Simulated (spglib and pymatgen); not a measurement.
Space group Pbcm (No. 57); a = 6.056 Å, b = 11.780 Å, c = 5.332 Å, α = β = γ = 90.00°

```
atom  site  symmetry       x       y       z
----  ----  --------  ------  ------  ------
Cs      4d       ..m  0.0443  0.8912  0.2500
As      4d       ..m  0.4769  0.1623  0.2500
O       4d       ..m  0.2050  0.1526  0.2500
O       4d       ..m  0.6483  0.0538  0.2500
O       4c       2..  0.5733  0.2500  0.0000
```

Problem. What layers does a cut along (001) meet, and what is the surface unit cell?

Solution. Surface mesh 6.056 Å × 11.780 Å, angle 90.0°, area 71.34 Å². The stacking repeats (up to a lateral shift) every 5.332 Å. Layers (atoms within 0.1 Å grouped), per mesh:

```
layer  height (Å)       atoms  formal charge  gap to next (Å)
-----  ----------  ----------  -------------  ---------------
1            0.00          O2             -4             1.33
2            1.33  As2 Cs2 O4             +4             1.33
3            2.67          O2             -4             1.33
4            4.00  As2 Cs2 O4             +4             1.33
```

With formal charges Cs +1, As +5, O -2: every repeat unit of whole layers carries a dipole, Tasker type III (polar); the ideal cut needs charge compensation.

The structure is the DFT-relaxed one (GGA, GGA+U or r2SCAN) of Materials Project entry mp-776093. By spglib and pymatgen, symprec 0.01 Å.
